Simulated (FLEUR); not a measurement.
FLEUR MaX-8.1 runs on several systems. Levels: (1) DFT, PBE, all-electron FLAPW, scalar-relativistic valence; (2) DFT, PBE, spin-polarised, all-electron FLAPW, scalar-relativistic valence. Common settings: task = ground state, itmax = 100, minDistance = 0.0001 me/bohr^3, imix = Anderson (default), alpha = 0.05 (default), maxIterBroyd = 15 (default), precondParam = 0 (default).

One run each, counts alone.

| no. | system | kind | level | k_mesh | jspins | fermiSmearingEnergy | cell edges (Å) | k-points after symmetry | basis functions | bands | layout | iterations |
|---|---|---|---|---|---|---|---|---|---|---|---|---|
| 1 | a generated cell (prototype structure at a guessed volume, not a measured phase) of Cd3Mo (space group Pm-3m), 4 atoms | metal, bulk | (1) | 7×7×7 | 1 | 0.004 Hartree | 4.2×4.2×4.2 | 20 | 437 | 52 | 4 ranks | 15 |
| 2 | a generated cell (prototype structure at a guessed volume, not a measured phase) of FeMo (space group P1 as run), 2 atoms, spin-polarised from a ferromagnetic start | metal, bulk, spin-polarised | (2) | 8×8×6 | 2 | 0.004 Hartree | 2.7×2.7×3.6 | 196 | 124 | 24 | 4 ranks | 41 |
| 3 | a generated cell (prototype structure at a guessed volume, not a measured phase) of NaCoCl3 (space group Pm-3m) (NaCoCl3), 5 atoms, spin-polarised from a ferromagnetic start | compound, bulk, spin-polarised | (2) | 3×3×3 | 2 | 0.004 Hartree | 4.7×4.7×4.7 | 4 | 650 | 35 | 4 ranks | 50 |
| 4 | a generated cell (prototype structure at a guessed volume, not a measured phase) of Nb3Sb (space group Fm-3m), 4 atoms | compound, bulk | (1) | 7×7×7 | 1 | 0.001 Hartree | 5.0×5.0×5.0 | 20 | 477 | 42 | 4 ranks | 19 |
| 5 | a generated cell (prototype structure at a guessed volume, not a measured phase) of NaTi (space group P1 as run), 2 atoms | metal, bulk | (1) | 4×4×4 | 1 | 0.004 Hartree | 3.7×3.7×3.7 | 36 | 284 | 17 | 4 ranks | 15 |
| 6 | a generated cell (prototype structure at a guessed volume, not a measured phase) of HfNb (space group Pm-3m), 2 atoms | metal, bulk | (1) | 7×7×7 | 1 | 0.004 Hartree | 3.5×3.5×3.5 | 20 | 251 | 30 | 4 ranks | 16 |
| 7 | a generated cell (prototype structure at a guessed volume, not a measured phase) of Pd2Ru (space group I4/mmm), 3 atoms | metal, bulk | (1) | 7×7×7 | 1 | 0.004 Hartree | 4.6×4.6×4.6 | 40 | 352 | 36 | 4 ranks | 18 |

Changes, each made alone in every run:
A. alpha: 0.05 (default) → 0.3
B. alpha: 0.05 (default) → 0.5
C. alpha: 0.05 (default) → 0.2

Predict, system by system, whether each change lowers, keeps or raises the iterations (bar: a quarter, and three at the least).


- A helps for 2, 3, 4, 7 and costs for no system; within the bar: 1, 5, 6. Ratios by kind (metal, bulk: 0.67 to 0.80).
- B helps for 1, 2, 3, 4, 5, 6, 7 and costs for no system. Ratios by kind (metal, bulk: 0.60 to 0.73).
- C helps for 4, 7 and costs for no system; within the bar: 1, 2, 3, 5, 6. Ratios by kind (metal, bulk: 0.72 to 0.87).

| no. | before | A (ratio) | B (ratio) | C (ratio) |
|---|---|---|---|---|
| 1 | 15 | 12 (0.80) | 11 (0.73) | 13 (0.87) |
| 2 | 41 | 26 (0.63) | 27 (0.66) | 36 (0.88) |
| 3 | 50 | 33 (0.66) | 33 (0.66) | 40 (0.80) |
| 4 | 19 | 12 (0.63) | 11 (0.58) | 13 (0.68) |
| 5 | 15 | 12 (0.80) | 9 (0.60) | 13 (0.87) |
| 6 | 16 | 12 (0.75) | 11 (0.69) | 13 (0.81) |
| 7 | 18 | 12 (0.67) | 11 (0.61) | 13 (0.72) |

Pairs with a ratio agree in their result (bars such as 1.0 meV/atom in energy, 0.020 μB/atom in magnetization size).
